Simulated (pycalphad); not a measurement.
Computed with pycalphad from the COST 507 light-alloy database (1999), at 1 atm. The data set is of 1999 and partly superseded.

Problem. How does the equilibrium phase assembly of Al-11.19Zn-6.5Sn (at.%) change on cooling from 1100 K to 360 K?

Solution. 
| T (K) | phases above | phases below |
|---|---|---|
| 866.2 | liquid | fcc + liquid |
| 521.8 | fcc + liquid | fcc + hcp (Zn) + liquid |
| 470.6 | fcc + hcp (Zn) + liquid | bct (Sn) + fcc + hcp (Zn) |
Changes were sought between steps of 20 K, so a narrower field can be missed.
